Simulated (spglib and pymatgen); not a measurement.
**Gd₂NiPtO₆: one structure**

```cif
data_Gd4Ni2O12Pt2
_chemical_formula_sum 'Gd4 Ni2 Pt2 O12'
_space_group_name_H-M_alt 'P21/c'
_space_group_IT_number 14
_space_group_name_Hall '-P 2ybc'
_cell_length_a 5.39663
_cell_length_b 5.77176
_cell_length_c 9.44206
_cell_angle_alpha 90.000
_cell_angle_beta 124.693
_cell_angle_gamma 90.000
loop_
_space_group_symop_operation_xyz
  'x, y, z'
  '-x, -y, -z'
  '-x, y+1/2, -z+1/2'
  'x, -y+1/2, z+1/2'
loop_
_atom_site_label
_atom_site_type_symbol
_atom_site_symmetry_multiplicity
_atom_site_Wyckoff_symbol
_atom_site_fract_x
_atom_site_fract_y
_atom_site_fract_z
_atom_site_occupancy
Gd1 Gd 4 e 0.72533 0.07229 0.24789 1
Ni1 Ni 2 d 0.50000 0.00000 0.50000 1
Pt1 Pt 2 a 0.00000 0.00000 0.00000 1
O1 O 4 e 0.13010 0.95555 0.24879 1
O2 O 4 e 0.24906 0.30028 0.06199 1
O3 O 4 e 0.36547 0.80667 0.05597 1
```

### Question
With the formal charges Gd +3, Ni +2, Pt +4, O -2, give the electrostatic site potentials and the Ewald energy per formula unit.

### Answer
Ewald energy -335.52 eV per Gd2NiPtO6 (-32372 kJ/mol). Potentials: Gd (4e) -29.63 V, Ni (2d) -27.78 V, Pt (2a) -41.49 V, O (4e at 0.130, 0.956, 0.249) 22.84 V, O (4e at 0.249, 0.300, 0.062) 22.47 V, O (4e at 0.365, 0.807, 0.056) 22.63 V (zero of potential: the cell average). This is the point-charge term alone, without repulsion, polarisation or covalency.

The structure is the DFT-relaxed one (GGA, GGA+U or r2SCAN) of Materials Project entry mp-1212708. (spglib and pymatgen; tolerance 0.01 Å.)
